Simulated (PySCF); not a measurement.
C₂HO₃, SMILES O=[C]C(=O)O, multiplicity 2.

Coordinates come from a B3LYP-D3(BJ)/def2-SVP optimisation. The geometry has at least one imaginary mode, so it is a saddle point at that level. The isomer is the one that the SMILES or the coordinates give; other isomers of the formula were not compared. The values are those of a single conformer.

The numbers are results of SMD-PBE0/6-31G* (PySCF), not measurements.

Solvation free energies are E(SMD) − E(gas) at the gas-phase geometry, for 1 M in both phases. In vacuum the dipole moment is 1.78 D.

```json
[
 {"solvent": "water", "ΔG(solv) (kcal/mol)": "-3.8", "its non-electrostatic (CDS) part": "5.6", "dipole (D)": "2.31"},
 {"solvent": "1-octanol", "ΔG(solv) (kcal/mol)": "-2.4", "its non-electrostatic (CDS) part": "5.2", "dipole (D)": "2.21"},
 {"solvent": "2-propanol", "ΔG(solv) (kcal/mol)": "-3.8", "its non-electrostatic (CDS) part": "4.0", "dipole (D)": "2.23"}
]
```
